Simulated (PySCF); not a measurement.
Gas-phase reaction: InCH3 + C2H6 = In(CH3)3

Energies from PySCF, thermal terms from the rigid-rotor harmonic-oscillator model, ideal gas at 1 bar. † marks an energy on the PBE0/def2-TZVP geometry and frequencies. CCSD(T) freezes the core. All species are closed-shell singlets. B3LYP is the form with VWN-RPA correlation. In: scalar-relativistic def2 core potential, no spin-orbit coupling. Methyl groups turn as free rotors in In(CH3)3. InCH3: computed as isolated molecules; such fragments, hydroxides, amides, oligomers or adducts are transient or little studied in the gas. CCSD(T) isn't extrapolated to the basis-set limit. The harmonic model lacks anharmonicity and excited electronic states, which grow with temperature; levels with a mode under 35 cm⁻¹ are left out. Internal rotation in C2H6 is treated as a harmonic vibration of one conformer, which makes the entropy rough. Soft modes under 120 cm⁻¹ make the harmonic entropy rough for In(CH3)3.

ΔH° and ΔS° at 298 K: B3LYP/def2-TZVP† 34 kJ, -116 J/K; BLYP/def2-TZVP† 42 kJ, -116 J/K; CCSD(T)/def2-SVP† 26 kJ, -116 J/K.

Q: With the heat capacities included, give log10 K (1 bar) at 600, 800, 1000, 2000, 2500 K from B3LYP/def2-TZVP†, BLYP/def2-TZVP†, CCSD(T)/def2-SVP†.

A: 
```
T (K)  B3LYP/def2-TZVP†  BLYP/def2-TZVP†  CCSD(T)/def2-SVP†
-----  ----------------  ---------------  -----------------
600                -8.9             -9.6               -8.2
800                -8.0             -8.6               -7.5
1000               -7.5             -7.9               -7.1
2000               -6.3             -6.6               -6.1
2500               -6.1             -6.3               -5.9
```
